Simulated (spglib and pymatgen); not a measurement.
```cif
data_Ba2Gd4Ni2O10
_chemical_formula_sum 'Ba2 Gd4 Ni2 O10'
_space_group_name_H-M_alt 'Immm'
_space_group_IT_number 71
_space_group_name_Hall '-I 2 2'
_cell_length_a 3.83450
_cell_length_b 5.87354
_cell_length_c 11.56377
_cell_angle_alpha 90.000
_cell_angle_beta 90.000
_cell_angle_gamma 90.000
loop_
_space_group_symop_operation_xyz
  'x, y, z'
  '-x, -y, -z'
  '-x, -y, z'
  'x, y, -z'
  'x, -y, -z'
  '-x, y, z'
  '-x, y, -z'
  'x, -y, z'
  'x+1/2, y+1/2, z+1/2'
  '-x+1/2, -y+1/2, -z+1/2'
  '-x+1/2, -y+1/2, z+1/2'
  'x+1/2, y+1/2, -z+1/2'
  'x+1/2, -y+1/2, -z+1/2'
  '-x+1/2, y+1/2, z+1/2'
  '-x+1/2, y+1/2, -z+1/2'
  'x+1/2, -y+1/2, z+1/2'
loop_
_atom_site_label
_atom_site_type_symbol
_atom_site_symmetry_multiplicity
_atom_site_Wyckoff_symbol
_atom_site_fract_x
_atom_site_fract_y
_atom_site_fract_z
_atom_site_occupancy
Ba1 Ba 2 d 0.00000 0.50000 0.00000 1
Gd1 Gd 4 i 0.00000 0.00000 0.20343 1
Ni1 Ni 2 b 0.50000 0.00000 0.00000 1
O1 O 8 l 0.00000 0.25862 0.35229 1
O2 O 2 a 0.00000 0.00000 0.00000 1
```

Task: Treat the ions as point charges Ba +2, Gd +3, Ni +2, O -2: what are the Madelung potentials and the lattice sum per formula unit?

Result: Ewald energy -237.58 eV per BaGd2NiO5 (-22923 kJ/mol). Potentials: Ba (2d) -17.85 V, Gd (4i) -29.69 V, Ni (2b) -26.59 V, O (8l) 20.55 V, O (2a) 21.85 V (zero of potential: the cell average). This is the point-charge term alone, without repulsion, polarisation or covalency.

Structure: Materials Project mp-19332, relaxed with DFT. Worked out with spglib and pymatgen to 0.01 Å.
